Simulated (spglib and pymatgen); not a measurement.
## CaFeO2: a form to analyse

Input:

```cif
data_Ca2Fe2O4
_chemical_formula_sum 'Ca2 Fe2 O4'
_space_group_name_H-M_alt 'P 1'
_space_group_IT_number 1
_cell_length_a 5.56426
_cell_length_b 5.56426
_cell_length_c 3.45201
_cell_angle_alpha 90.000
_cell_angle_beta 90.000
_cell_angle_gamma 90.000
loop_
_space_group_symop_operation_xyz
  'x, y, z'
loop_
_atom_site_label
_atom_site_type_symbol
_atom_site_fract_x
_atom_site_fract_y
_atom_site_fract_z
_atom_site_occupancy
Ca1 Ca 0.50000 0.00000 0.40190 1
Ca2 Ca 0.00000 0.50000 0.59810 1
Fe1 Fe 0.00000 0.00000 0.00000 1
Fe2 Fe 0.50000 0.50000 0.00000 1
O1 O 0.21852 0.28148 0.13638 1
O2 O 0.28148 0.78148 0.86362 1
O3 O 0.78148 0.71852 0.13638 1
O4 O 0.71852 0.21852 0.86362 1
```

Problem. What is the symmetry of this crystal? Give space group, standard cell and sites.

Solution. Tetragonal, point group -42m, Pearson symbol tP8; the primitive cell holds 8 atoms. Sites, in one of the equivalent choices of origin:

Space group P-42₁m (No. 113); a = b = 5.5643 Å, c = 3.4520 Å, α = β = γ = 90.00°

```
atom  site  symmetry       x       y       z
----  ----  --------  ------  ------  ------
Ca      2c      2.mm  0.5000  0.0000  0.4019
Fe      2a      -4..  0.0000  0.0000  0.0000
O       4e       ..m  0.2185  0.2815  0.1364
```

Structure: Materials Project mp-1079680, relaxed with DFT. (spglib and pymatgen; tolerance 0.01 Å.)
